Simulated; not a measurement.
# Preparing Li2NbOF5 (Cm) as a host crystal

Before any defect goes in: Li2NbOF5 (Cm) at rest, and how it screens a charge.

Method: plane-wave PAW DFT, r2SCAN; relaxation of the host's cell and atoms; PAW set soft_1, in the first sound run; inputs show where later runs differ.

Report form: the programs' logs are mostly left out.

## 1. The starting structure

It takes space group Cm (No. 8, monoclinic). The conventional cell has a = 5.041 Å, b = 8.714 Å, c = 4.652 Å, α = 90.00°, β = 90.70°, γ = 90.00°. Nearest to Li lie 5 F at 2.00 to 2.13 Å and 1 O at 2.07 Å. Nearest to Nb lie 1 O at 1.78 Å and 5 F at 2.00 to 2.15 Å. O has 1 Nb at 1.78 Å and 2 Li at 2.07 Å nearest. Nearest to F lie 2 Li at 2.00 Å and 1 Nb at 2.15 Å. F has 1 Nb at 2.00 Å and 2 Li at 2.08 to 2.13 Å nearest. Nearest to F lie 1 Nb at 2.00 Å and 2 Li at 2.06 to 2.10 Å. Farther neighbours and most contacts between anions are not listed.

## 2. Host cell relaxation

Cell and atoms are relaxed together, until forces and stress fall under their thresholds.

File cell/input.yaml:

```yaml
crystal:
  lattice:
    - [2.520435, -4.3568, 0.0]
    - [2.520435, 4.3568, 0.0]
    - [-0.057084, 0.0, 4.651158]
  atoms:
    - { symbol: Li, position: [0.342151, 0.66413, 0.503488] }
    - { symbol: Li, position: [0.66413, 0.342151, 0.503488] }
    - { symbol: Nb, position: [0.024778, 0.024778, 0.018489] }
    - { symbol: O, position: [0.311577, 0.311577, 0.246515] }
    - { symbol: F, position: [0.677604, 0.677604, 0.745278] }
    - { symbol: F, position: [0.674479, 0.996627, 0.244049] }
    - { symbol: F, position: [0.992797, 0.315834, 0.747326] }
    - { symbol: F, position: [0.315834, 0.992797, 0.747326] }
    - { symbol: F, position: [0.996627, 0.674479, 0.244049] }
basis:
  ecutwfc: 500
  xc_grid: 2
hamiltonian:
  xc: r2scan
  pseudopotentials: { kind: paw, paw: { folder: soft_1 } }
kpoints:
  mp_grid: { grid: [7, 7, 6] }
scf:
  occupations: { method: fixed }
  max_iter: 100
relax:
  f_tol: 0.005
  max_steps: 60
  cell: {}
output:
  forces: true
  stress: true
checkpoint:
  write: "../cell.run"
  compress: false
  write_wavefunctions: false
  write_every: 100000
```

The run is started by

```sh
dft run input.yaml --threads 4 --pin off --max-ram 15073MiB --backend cpu --events-out ev --progress --plain --runs-dir out
```

Elapsed: 95 s, on 4 threads of Arm Neoverse V2, shared host; peak memory 0.68 GiB.

Relaxation path:

| step | energy less that of the first step (eV) | largest force component (eV/Å) | pressure (GPa) | volume (Å³) |
| --- | --- | --- | --- | --- |
| 1 | 0.0000 | 1.4754 | -7.49 | 102.15 |
| 2 | -0.1430 | 0.1902 | -0.78 | 98.30 |
| 3 | -0.1548 | 0.1075 | -0.23 | 97.05 |
| 4 | -0.1591 | 0.0385 | 0.07 | 96.05 |
| 5 | -0.1585 | 0.1647 | -0.16 | 96.43 |
| 6 | -0.1594 | 0.0242 | 0.03 | 96.18 |
| 7 | -0.1594 | 0.0023 | 0.00 | 96.27 |
| 8* | -0.1529 | 0.0028 | 0.04 | 96.27 |

Relaxation steps marked * repeat the geometry before them on a plane-wave basis chosen anew for their cell, so energy and pressure can jump there. Relaxation step 5 was tried and not accepted.

Forces are held to the 2 operations that the run works with; a distortion that breaks them can't arise in this run.

| cell as run | before | after | change |
| --- | --- | --- | --- |
| a (Å) | 5.033 | 4.938 | -1.9 % |
| b (Å) | 5.033 | 4.938 | -1.9 % |
| c (Å) | 4.652 | 4.555 | -2.1 % |
| α (°) | 90.35 | 90.38 | +0.0 % |
| β (°) | 90.35 | 90.38 | +0.0 % |
| γ (°) | 119.90 | 119.91 | +0.0 % |
| volume (Å³/atom) | 11.35 | 10.70 | -5.8 % |

The atoms that moved most (Å, as changes of fractional coordinates times the final cell):

| atom | dx | dy | dz | length |
| --- | --- | --- | --- | --- |
| Li1 | 0.015 | -0.014 | 0.017 | 0.026 |
| Li2 | 0.015 | 0.014 | 0.017 | 0.026 |
| F6 | -0.010 | 0.003 | -0.011 | 0.015 |
| F9 | -0.010 | -0.003 | -0.011 | 0.015 |
| F8 | -0.011 | 0.003 | -0.008 | 0.014 |
| F7 | -0.011 | -0.003 | -0.008 | 0.014 |
| F5 | 0.006 | 0.000 | -0.010 | 0.012 |
| Nb3 | 0.006 | 0.000 | 0.010 | 0.011 |

Numbers from this step:

* pressure: 0.03626 GPa

The relaxation ends with a largest force component of 0.0028 eV/Å and a pressure of 0.04 GPa.

## 3. Dielectric tensors of the host

The response to a uniform electric field gives the electronic dielectric tensor.

This step: plane-wave PAW DFPT, PBEsol; dielectric tensors, Born charges and zone-centre modes of the host; PAW set soft_1.

File eps/input.yaml:

```yaml
crystal:
  lattice:
    - [2.4723401203, -4.2747606195, -0.0013468995]
    - [2.4723401203, 4.2747606195, -0.0013468995]
    - [-0.0584802647, 0.0, 4.5545399784]
  atoms:
    - { symbol: Li, position: [0.3467687925, 0.6655685984, 0.5072428926] }
    - { symbol: Li, position: [0.6655685984, 0.3467687925, 0.5072428926] }
    - { symbol: Nb, position: [0.0259756751, 0.0259756751, 0.020650786] }
    - { symbol: O, position: [0.3118045042, 0.3118045042, 0.2472166343] }
    - { symbol: F, position: [0.6787848694, 0.6787848694, 0.7430994455] }
    - { symbol: F, position: [0.6719900215, 0.9949273964, 0.2416891501] }
    - { symbol: F, position: [0.9908666953, 0.3132904473, 0.7455885245] }
    - { symbol: F, position: [0.3132904473, 0.9908666953, 0.7455885245] }
    - { symbol: F, position: [0.9949273964, 0.6719900215, 0.2416891501] }
basis:
  ecutwfc: 420
hamiltonian:
  xc: pbesol
  pseudopotentials: { kind: paw, paw: { folder: soft_1 }, xc_functional: pbe }
kpoints:
  mp_grid: { grid: [6, 6, 5] }
scf:
  occupations: { method: fixed }
  max_iter: 100
phonons:
  method: dfpt
  dielectric: true
  rigid_motions: translations
```

Wall time 3.6 min (4 threads); peak memory 1.5 GiB.

Electronic dielectric tensor:

```
2.72 0.00 0.12
0.00 2.54 0.00
0.12 0.00 2.68
```

Static dielectric tensor:

```
 9.45  0.00 -1.48
 0.00  8.52  0.00
-1.48  0.00 11.61
```

The principal values of the electronic dielectric tensor are 2.54, 2.58 and 2.82. The principal values of the static dielectric tensor are 8.52, 8.70 and 12.36.

## 4. Primitive cell on a dense mesh

A dense mesh gives the host's converged energy, against which the supercell's sampling is tested.

This step: plane-wave PAW DFT, r2SCAN; single point of the host's primitive cell on a dense mesh; PAW set soft_1.

dense/input.yaml, as its differences from eps/input.yaml of step 3:

```diff
@@ -16,14 +16,11 @@
 basis:
-  ecutwfc: 420
+  ecutwfc: 500
+  xc_grid: 2
 hamiltonian:
-  xc: pbesol
-  pseudopotentials: { kind: paw, paw: { folder: soft_1 }, xc_functional: pbe }
+  xc: r2scan
+  pseudopotentials: { kind: paw, paw: { folder: soft_1 } }
 kpoints:
-  mp_grid: { grid: [6, 6, 5] }
+  mp_grid: { grid: [7, 7, 6] }
 scf:
-  occupations: { method: fixed }
-  max_iter: 100
-phonons:
-  method: dfpt
-  dielectric: true
-  rigid_motions: translations
+  occupations: { method: fermi_dirac, width: 0.01 }
+  max_iter: 80
```

Elapsed: 15 s, on 4 threads; peak memory 0.62 GiB; 57 s of CPU time.

## 5. Self-consistent run

This step: plane-wave PAW DFT, r2SCAN; single point of the defect-free supercell, a test of its k-points; PAW set soft_1.

System of this step: Li2NbOF5 (Cm). Symmetry: Cm, No. 8, monoclinic system. Conventional cell: a = 4.945 Å, b = 8.550 Å, c = 4.555 Å, α = 90.00°, β = 90.77°, γ = 90.00°. Li has 5 F at 1.93 to 2.12 Å and 1 O at 2.04 Å nearest. Nearest to Nb lie 1 O at 1.74 Å and 5 F at 1.96 to 2.12 Å. Nearest to O lie 1 Nb at 1.74 Å and 2 Li at 2.04 Å. F has 2 Li at 1.93 Å and 1 Nb at 2.12 Å nearest. F has 1 Nb at 1.96 Å and 2 Li at 2.03 to 2.12 Å nearest. Nearest to F lie 1 Nb at 1.97 Å and 2 Li at 2.01 to 2.07 Å. Farther neighbours and most contacts between anions are not listed.

File pristine.sampling/input.yaml:

```yaml
crystal:
  lattice:
    - [-0.0584802647, 8.5495212391, 4.5545399784]
    - [4.886199976, 0.0, 4.5518461794]
    - [4.9446802407, 8.5495212391, -0.002693799]
  atoms:
    - { symbol: Li, position: [0.08023705, 0.4270058425, 0.0791628529] }
    - { symbol: Li, position: [0.08023705, 0.4270058425, 0.5791628529] }
    - { symbol: Li, position: [0.58023705, 0.9270058425, 0.0791628529] }
    - { symbol: Li, position: [0.58023705, 0.9270058425, 0.5791628529] }
    - { symbol: Li, position: [0.4208371471, 0.0864057455, 0.41976295] }
    - { symbol: Li, position: [0.4208371471, 0.0864057455, 0.91976295] }
    - { symbol: Li, position: [0.9208371471, 0.5864057455, 0.41976295] }
    - { symbol: Li, position: [0.9208371471, 0.5864057455, 0.91976295] }
[... 24 atom lines left out ...]
    - { symbol: F, position: [0.1233808769, 0.1183082732, 0.2151504357] }
    - { symbol: F, position: [0.1233808769, 0.1183082732, 0.7151504357] }
    - { symbol: F, position: [0.6233808769, 0.6183082732, 0.2151504357] }
    - { symbol: F, position: [0.6233808769, 0.6183082732, 0.7151504357] }
basis:
  ecutwfc: 500
  xc_grid: 2
hamiltonian:
  xc: r2scan
  pseudopotentials: { kind: paw, paw: { folder: soft_1 } }
kpoints:
  mp_grid: { grid: [1, 1, 1], shift: [0.25, 0.25, 0.25] }
scf:
  occupations: { method: fermi_dirac, width: 0.01 }
  max_iter: 80
```

Wall time 4.5 s (4 threads); peak memory 0.89 GiB; 17 s of CPU time.

This step gave:

| Quantity | Value |
| --- | --- |
| energy over dense mesh | -0.001128 eV/atom |

## 6. Defect free supercell relaxed from its symmetric sites

This cell, the one that will hold the defects, is built from the relaxed host. Its coarser k-points can move the atoms a little, so it is relaxed from the symmetric sites, as the reference for the test of stability.

This step: plane-wave PAW DFT, r2SCAN; relaxation of the defect-free supercell from its symmetric sites; PAW set soft_1.

pristine.symmetric/input.yaml, as its differences from pristine.sampling/input.yaml of step 5:

```diff
@@ -53 +53,12 @@
   max_iter: 80
+output:
+  forces: true
+relax:
+  f_tol: 0.01
+  max_steps: 60
+  escape_saddle: false
+checkpoint:
+  write: "../pristine.symmetric.run"
+  compress: false
+  write_wavefunctions: false
+  write_every: 100000
```

Elapsed: 12 s, on 4 threads; peak memory 0.9 GiB; 46 s of CPU time.

No atom moved by 0.005 Å in the relaxation.

## 7. Defect free supercell relaxed from displaced atoms

This step: plane-wave PAW DFT, r2SCAN; relaxation of the defect-free supercell from random displacements, a test of the host's stability; PAW set soft_1.

pristine.rattled/input.yaml, as its differences from pristine.symmetric/input.yaml of step 6:

```diff
@@ -57,6 +57,6 @@
   f_tol: 0.01
-  max_steps: 60
-  escape_saddle: false
+  max_steps: 120
+  random_displacement: { amplitude: 0.08, seed: 2067 }
 checkpoint:
-  write: "../pristine.symmetric.run"
+  write: "../pristine.rattled.run"
   compress: false
```

Run time: 25 s. Hardware: 4 threads; peak memory 0.91 GiB; 94 s of CPU time.

Step by step:

| step | energy less that of the first step (eV) | largest force component (eV/Å) |
| --- | --- | --- |
| 1 | 0.0000 | 3.8688 |
| 2 | -0.9200 | 1.1916 |
| 3 | -1.1116 | 0.0810 |
| 4 | -1.1153 | 0.0313 |
| 5 | -1.1155 | 0.0078 |

The relaxation ends 31 meV an atom lower than the displaced start, with a largest force component of 0.0078 eV/Å.

## 8. What came out

```
primitive cell vectors, lengths                                      : 4.938, 4.938, 4.555 Å
electronic dielectric constant                                       : principal values (2.54, 2.58, 2.82)
static dielectric constant                                           : principal values (8.52, 8.70, 12.36)
gap on the k-mesh of the response run (PBEsol)                       : 4.36 eV
supercell relaxed in its symmetry less the displaced and relaxed one : 0.000 eV
energy an atom at one point at (¼, ¼, ¼) less that on the dense mesh : -0.001 eV
```

What this shows: Step 7: The energy fell by 1.116 eV from the randomly displaced start; the atoms end within 0.005 Å of the sites as typed, once the mean shift is taken out. The displaced cell ends within 0.01 eV of the symmetric one relaxed in its symmetry, so no lower structure shows in this supercell. The k-mesh can miss the band edges, so this gap is an upper bound at this level. All at zero temperature.

[Logs are printed without paths, hosts, clocks, repeated set-up lines and the standing remarks that a program may print on its own settings, such as how far it seeks lower states.]

[Hosts, paths, dates, database ids (printed as entryN), source tags and the programs' standing remarks are cut or masked in the printed files.]

[Runs of the host that timed out are not shown.]

[For some hosts the program warned that the k-mesh of the response run may be too coarse for force constants and the static dielectric constant; such warnings are not always shown.]
